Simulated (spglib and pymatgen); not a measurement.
Given:

```
TlHgAsS3
1.0
    4.20403    -4.67830     0.00000
    4.20403     4.67830     0.00000
    0.00000     0.00000    16.68005
Tl Hg As S
4 4 4 12
Cartesian
  4.20403  -3.12118  15.83554
  4.20403   3.12118   0.84451
  4.20403  -1.55713   7.49551
  4.20403   1.55713   9.18454
  6.30605   1.61065   4.17001
  2.10202  -1.61065  12.51004
  6.30605  -1.61065  12.51004
  2.10202   1.61065   4.17001
  4.20403   3.99275   6.51139
  4.20403  -3.99275  10.16866
  4.20403   0.68556  14.85142
  4.20403  -0.68556   1.82863
  2.40016  -0.72373  14.86509
  6.00790   0.72373   1.81496
  1.80387   0.72373   6.52507
  6.60419  -0.72373  10.15498
  2.40016   0.72373   1.81496
  6.00790  -0.72373  14.86509
  1.80387  -0.72373  10.15498
  6.60419   0.72373   6.52507
  4.20403  -1.35858   3.97986
  4.20403   1.35858  12.70019
  4.20403  -3.31973  12.31988
  4.20403   3.31973   4.36017
```

**Question.** Determine the space group and list the independent atoms.

**Answer.** Orthorhombic, point group mmm, Pearson symbol oS48; the primitive cell holds 24 atoms. Sites, in one of the equivalent choices of origin:

Space group Cmce (No. 64); a = 8.4081 Å, b = 9.3566 Å, c = 16.6801 Å, α = β = γ = 90.00°

```
atom  site  symmetry       x       y       z
----  ----  --------  ------  ------  ------
Tl      8f       m..  0.0000  0.3336  0.4494
Hg      8e       .2.  0.2500  0.1721  0.2500
As      8f       m..  0.0000  0.4267  0.1096
S      16g         1  0.2855  0.0774  0.1088
S       8f       m..  0.0000  0.3548  0.2386
```

The structure is the DFT-relaxed one (GGA, GGA+U or r2SCAN) of Materials Project entry mp-555199. By spglib and pymatgen, symprec 0.01 Å.
